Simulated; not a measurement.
# 1T-GeClBr bilayer (AB) in a perpendicular field

What dipole does a perpendicular field induce in the 1T-GeClBr bilayer (AB), and does the gap follow? A positive field points along +c.

Main program and level: unnamed code; plane-wave DFT, PBE-D4, built-in PAW.

This is a report of a sequence of runs, with most program output left out.

**1. The starting structure**

The cell holds 6 atoms: 2 Br, 2 Ge and 2 Cl. Its edges and angles: a = 3.164 Å, b = 3.164 Å, c = 48.019 Å, α = 90.0°, β = 90.0°, γ = 120.0°. Regions: layer 1: 1T-GeClBr, 3 atoms (1 Br, 1 Ge and 1 Cl); layer 2: 1T-GeClBr, 3 atoms (1 Br, 1 Ge and 1 Cl). Vacuum lies along c.

**2. Relaxing the slab**

The starting cell is a guess, so the in-plane lattice and the atoms are relaxed first, with the slab cut off from its images along the normal.

File input.yaml:

```yaml
crystal:
  lattice:
    - [3.16364, 0.0, 0.0]
    - [-1.58182, 2.7397926084, 0.0]
    - [0.0, 0.0, 48.0189877976]
  atoms:
    - { symbol: Br, position: [0.6666666667, 0.3333333333, 0.4112956334] }
    - { symbol: Ge, position: [0.0, 0.0, 0.442417789] }
    - { symbol: Cl, position: [0.3333333333, 0.6666666667, 0.4672004748] }
    - { symbol: Br, position: [0.0, 0.0, 0.5327995252] }
    - { symbol: Ge, position: [0.3333333333, 0.6666666667, 0.5639216808] }
    - { symbol: Cl, position: [0.6666666667, 0.3333333333, 0.5887043666] }
  periodic: [true, true, false]
kpoints:
  mp_grid: { grid: [12, 12, 1] }
hamiltonian:
  xc: pbe
  dispersion: d4
scf:
  occupations: { method: fermi_dirac, width: 0.05 }
  convergence: { dr2_threshold: 1.0e-09 }
relax:
  f_tol: 0.004
  max_steps: 90
  cell: {}
output:
  write_potential: true
  write_density: true
  volumetric_format: npy
```

Run with:

```console
$ dft run input.yaml --threads 4 --pin off --max-ram 6144MiB --backend cpu --events-out ev --progress --plain --runs-dir out
```

Run time: 3.2 min. Hardware: 4 threads of Intel Xeon Platinum 8259CL at 2.50GHz (Skylake/Cascade Lake), shared host; peak memory 1.2 GiB.

The steps of the relaxation (22 of 25):

```
step  energy less that of the first step (eV)  largest force component (eV/Å)  volume (Å³)
   1                                   0.0000                          6.9410       416.22
   2                                  -6.3927                          3.7657       454.70
   3                                  -8.8736                          1.4103       492.26
   4                                  -9.8598                          0.4995       537.84
   6                                 -10.2308                          0.1188       598.10
   7                                 -10.2356                          0.0567       600.37
   8                                 -10.2373                          0.0226       598.26
   9                                 -10.2382                          0.0172       600.39
  10                                 -10.1603                          0.5829       616.82
  11                                 -10.2385                          0.0225       601.44
  12                                 -10.2387                          0.0147       607.95
  14                                 -10.2374                          0.1290       603.28
  15                                 -10.2404                          0.0103       603.50
  16                                 -10.2404                          0.0145       603.87
  17                                 -10.2404                          0.0048       604.35
  18                                 -10.2404                          0.0009       603.81
 19*                                 -10.4299                          0.0019       603.81
  20                                 -10.4878                          0.1180       622.26
  22                                 -10.5325                          0.0696       658.86
  23                                 -10.5331                          0.0204       657.04
  24                                 -10.5332                          0.0025       657.12
 25*                                 -10.5344                          0.0024       657.12
```

Relaxation steps marked * repeat the geometry before them on a plane-wave basis chosen anew for their cell, so energy and pressure can jump there. Other such steps can lie between the rows shown. Relaxation steps 10, 14, 16 were tried and not accepted.

Forces are held to the 6 operations that the run works with; a distortion that breaks them can't arise in this run.

```csv
cell as run,before,after,change
a (Å),3.164,3.975,+25.6 %
b (Å),3.164,3.975,+25.6 %
```

The atoms that moved most (Å, along periodic axes as changes of fractional coordinates times the final cell, across vacuum about the mean position):

| atom | dx | dy | dz | length |
| --- | --- | --- | --- | --- |
| Cl6 | 0.000 | 0.000 | 0.437 | 0.437 |
| Br1 | 0.000 | 0.000 | -0.406 | 0.406 |
| Ge2 | 0.000 | 0.000 | -0.219 | 0.219 |
| Ge5 | 0.000 | 0.000 | 0.157 | 0.157 |
| Cl3 | 0.000 | 0.000 | 0.056 | 0.056 |
| Br4 | 0.000 | 0.000 | -0.026 | 0.026 |

Final coordinates:

```xyz
6
Lattice="3.9751 0.0000 0.0000 -1.9876 3.4425 0.0000 0.0000 0.0000 48.0190" Properties=species:S:1:pos:R:3
Br    1.9876    1.1475   19.3438
Ge    0.0000    0.0000   21.0252
Cl    0.0000    2.2950   22.4910
Br    0.0000    0.0000   25.5588
Ge    0.0000    2.2950   27.2363
Cl    1.9876    1.1475   28.7064
```

This step gave:

* gap on the k-mesh: 2.327 eV

The lattice constant a goes from 3.164 to 3.975 Å.

**3. Atoms held, field 0**

A sawtooth potential applies the field, turning back in the middle of the vacuum. With the dipole correction the typed value is the field outside the slab. The induced dipole is small, so the SCF threshold is tight.

The cell differs from the one that the last finished run ended in (c 48.019 → 27.363 Å).

File input.yaml:

```yaml
crystal:
  lattice:
    - [3.9751102205, 0.0, 0.0]
    - [-1.9875551103, 3.4425464338, 0.0]
    - [0.0, 0.0, 27.3625994976]
  atoms:
    - { symbol: Br, position: [0.6666666667, 0.3333333333, 0.3289161178] }
    - { symbol: Ge, position: [0.0, 0.0, 0.3903671322] }
    - { symbol: Cl, position: [0.3333333333, 0.6666666667, 0.4439349575] }
    - { symbol: Br, position: [0.0, 0.0, 0.5560523883] }
    - { symbol: Ge, position: [0.3333333333, 0.6666666667, 0.6173583958] }
    - { symbol: Cl, position: [0.6666666667, 0.3333333333, 0.6710838822] }
kpoints:
  mp_grid: { grid: [18, 18, 1] }
  band_path:
    path: [[0, 0, 0], [0.5, 0, 0], [0.33333333, 0.33333333, 0], [0, 0, 0]]
    npoints: 16
hamiltonian:
  xc: pbe
  dispersion: d4
scf:
  occupations: { method: fermi_dirac, width: 0.02585 }
  convergence: { dr2_threshold: 1.0e-10 }
efield:
  axis: 3
  dipole_correction: true
  ramp_position: 0.97
  ramp_width: 0.06
  amplitude: 0
output:
  dos: { projected: true, e_range: [-6, 5] }
  bader: true
  write_potential: true
  write_density: true
  volumetric_format: npy
  elf: true
```

The job ended after 29 s (4 threads; peak memory 1 GiB; 1.9 min of CPU time).

This step gave:

```
dipole along the normal            : -0.04634 e·Å
gap along the path                 : 2.323 eV
smallest direct gap along the path : 2.592 eV
step between the vacuum levels     : 0.6127 eV
ionisation energy, upper face      : 7.023 eV
electron affinity, upper face      : 4.701 eV
ionisation energy, lower face      : 6.411 eV
gap, the smaller of path and mesh  : 2.323 eV
```

Running mean over a fixed 2.7 Å (it still follows the layers) of the planar mean; the ramp of the sawtooth is left out. Electron's electrostatic potential energy less the Fermi level against z:

```
z (Å)  electron's electrostatic potential energy less the Fermi level (eV)
    4                                                                 5.20
    5                                                                 5.20
    6                                                                 5.18
    7                                                                 4.58
    8                                                                0.447
    9                                                                -2.65
   10                                                                -4.94
   11                                                                -3.92
   12                                                                -2.03
   13                                                                 1.17
   14                                                                 1.01
   15                                                                -1.71
   16                                                                -4.67
   17                                                                -3.63
   18                                                                -2.50
   19                                                                 1.14
   20                                                                 4.54
   21                                                                 5.77
   22                                                                 5.81
   23                                                                 5.82
   24                                                                 5.82
```

The density of states has structure finer than the step of the table below, so its rows give means over 0.2 eV, whole bins alone (the curve runs from -6 to 2.35 eV). Peaks (eV: height): -3.99: 15.0, -3.63: 12.5, -3.08: 21.5, -2.83: 14.5, -2.64: 17.2, -1.56: 12.4, -1.26: 16.2.

Density of states against energy, zero at the Fermi level of the run, which the smearing sets inside the gap; means over each step:

energy (eV), density of states (states/eV a cell) and a bar:
```
     -5.6        0.0 
     -5.4        0.1 
     -5.2        2.3 #####
     -5.0        3.6 ########
     -4.8        5.2 ############
     -4.6        4.7 ###########
     -4.4        5.3 ############
     -4.2        5.8 ##############
     -4.0        9.0 #####################
     -3.8        6.9 ################
     -3.6        7.9 ###################
     -3.4        5.0 ############
     -3.2        7.4 #################
     -3.0        9.7 #######################
     -2.8        8.7 #####################
     -2.6       12.7 ##############################
     -2.4        4.2 ##########
     -2.2        1.0 ##
     -2.0        1.5 ###
     -1.8        2.7 ######
     -1.6        7.3 #################
     -1.4        3.6 ########
     -1.2        4.3 ##########
     -1.0        0.0 
     -0.8        0.0 
     -0.6        0.0 
     -0.4        0.0 
     -0.2        0.0 
      0.0        0.0 
      0.2        0.0 
      0.4        0.0 
      0.6        0.0 
      0.8        0.0 
      1.0        0.0 
      1.2        0.2 
      1.4        0.3 #
      1.6        0.7 ##
      1.8        1.9 ####
      2.0        3.3 ########
      2.2        3.9 #########
```

Projected DOS per atom over height of the atomic layer and energy from the Fermi level. Layers: Br Ge Cl Br Ge Cl from below.

Ten even steps from '_' (0.00 states/eV) to '@' (3.54 states/eV), each cell a mean:
```
__++____--__
__--____..__
____________
____________
____________
____________
____________
____________
____________
______==::--
==::--......
..__..______
::____%%__--
##__--@@__**
@@__**::__++
..__==--..**
--::**::::==
::..==::..--
....--::..::
::::--______
____________
____________
```
Columns: height of the atomic layer (Å) from 9 to 18.4 (not evenly spaced); rows upwards: energy from the Fermi level (eV) from -5.96 to 2.32.

The electronic bands at the labelled points (eV, zero at the Fermi level of the run, which the smearing sets inside the gap):

```
  point  band 25  band 26  band 27  band 28  band 29  band 30  band 31  band 32
      Γ    -2.22    -2.22    -2.09    -1.48     1.12     1.44     2.36     2.36
halfway    -2.60    -2.37    -1.61    -1.30     1.78     2.17     2.79     2.81
      M    -2.64    -2.52    -2.15    -1.75     1.98     2.33     3.03     3.26
halfway    -2.77    -2.64    -1.76    -1.40     2.47     2.77     2.89     3.14
      K    -2.81    -2.74    -1.54    -1.25     2.73     2.81     3.13     3.19
halfway    -2.67    -2.47    -1.53    -1.21     2.25     2.46     2.57     2.85
      Γ    -2.22    -2.22    -2.09    -1.48     1.12     1.44     2.36     2.36
```

ELF in the ca plane at fractional y = 0.000, with atoms of Ge and Br within 0.2 Å of it. It is the smooth field of the valence electrons, not physical close to the nuclei.

Ten even steps from '0' (0.00) to '9' (0.88), each cell a mean:
```
00000000000000000000134201442000279821597300
00000000000000000011124444431000059998985200
00000000000000001345433343323320016899852111
00000000000000013678863111257762001344322322
00000000000000024789885101378874000000013333
00000000000000024688874101368874000111113333
00000000000000012567653222235541003677632222
00000000000000000123223444321110038999974100
00000000000000000000124322441000169964896200
00000000000000000000134111342000289710398400
```
Columns run along c (16.0 Å, from fractional 0.07 to 0.65 of the cell), rows up along a (4.0 Å). Atoms in or near the plane, at fractional coordinates: Ge at (0.39, 0.00), Br at (0.56, 0.00).

Electrostatic potential energy in the ca plane at fractional y = 0.000, with atoms of Ge and Br within 0.2 Å of it. With pseudopotentials it is smooth inside the atoms' cores, unlike the true potential.

Values in eV, 6 rows by 16 columns, each cell a mean:
```
  4   4   4   4   4   2 -13 -35  -7   3   2 -33 -29   1   3   4
  4   4   4   4   4   2  -2  -8   0   3   4  -3  -3   0   2   3
  4   4   4   4   3   0   1   1   1   2   4   3   1  -3  -1   2
  4   4   4   4   3   0   1   0   1   3   4   3   1  -2   0   2
  4   4   4   4   4   2  -4 -16  -1   3   3 -11  -9   1   2   4
  4   4   4   4   4   2 -16 -40  -9   3   1 -38 -33   1   3   4
```
Columns run along c (16.0 Å, from fractional 0.12 to 0.71 of the cell; values clipped at the 3rd and 97th percentile), rows up along a (4.0 Å). Atoms in or near the plane, at fractional coordinates: Ge at (0.39, 0.00), Br at (0.56, 0.00).

Valence density in the ca plane at fractional y = 0.000, with atoms of Ge and Br within 0.2 Å of it. It is the smooth field of the valence electrons, not physical close to the nuclei.

Ten steps, logarithmic in the rise over the least value, from '0' (0 e/Å³) to '9' (38 e/Å³), each cell a mean:
```
00000000000000000137852000000122222100000000
00000000000000000012321000000012222100000000
00000000000000000001100000000001111000000000
00000000000000011000000000000000000000000000
00000000000000111000000110000000000000111110
00000000000000011000000110000000000000011100
00000000000000000000000000000000010000000000
00000000000000000011110000000011221100000000
00000000000000000124531000000022222100000000
00000000000000000138972000000122112200000000
```
Columns run along c (16.0 Å, from fractional 0.12 to 0.71 of the cell), rows up along a (4.0 Å). Atoms in or near the plane, at fractional coordinates: Ge at (0.39, 0.00), Br at (0.56, 0.00).

The gap is 2.32 eV, with the valence edge 7.02 eV and the conduction edge 4.70 eV under the upper vacuum level.

**4. Atoms held, field 0.1 V/Å**

input.yaml: that of step 3 with these lines changed.

```diff
@@ -28,6 +28,4 @@
   ramp_width: 0.06
-  amplitude: 0
+  amplitude: 0.1
 output:
-  dos: { projected: true, e_range: [-6, 5] }
-  bader: true
   write_potential: true
@@ -35,2 +33 @@
   volumetric_format: npy
-  elf: true
```

The job ended after 19 s (4 threads; peak memory 0.99 GiB; 75 s of CPU time).

The dipole is 0.0231 e·Å, 0.0694 e·Å from its value without field, and the gap 2.164 eV.

**5. Atoms held, field -0.1 V/Å**

input.yaml: that of step 4 with these lines changed.

```diff
@@ -28,3 +28,3 @@
   ramp_width: 0.06
-  amplitude: 0.1
+  amplitude: -0.1
 output:
```

Elapsed: 19 s, on 4 threads; peak memory 0.95 GiB.

The dipole is -0.116 e·Å, -0.0693 e·Å from its value without field, and the gap 2.470 eV.

**6. Single point, field 0.5 V/Å**

input.yaml: that of step 5 with these lines changed.

```diff
@@ -28,3 +28,3 @@
   ramp_width: 0.06
-  amplitude: -0.1
+  amplitude: 0.5
 output:
```

It took 21 s on 4 threads; peak memory 0.99 GiB; 81 s of CPU time.

The dipole is 0.301 e·Å, 0.348 e·Å from its value without field, and the gap 1.522 eV.

(Part 1 of 2 ends here.)

[Logs are printed without paths, hosts, clocks, repeated set-up lines and the standing remarks that a program may print on its own settings, such as how far it seeks lower states.]

[Hosts, paths, dates, database ids (printed as entryN), source tags and the programs' standing remarks are cut or masked in the printed files.]

[Maps of the electrostatic potential energy from the program leave out the sawtooth potential of an applied field or a dipole correction, so their vacuum need not be flat; planar profiles and work functions include it.]

[The density of states shown here was stored with 400 of the rows of the run's finer table, so its peaks can read low, often by over a quarter, or be missed, and its means over a window can be off by a tenth or more.]
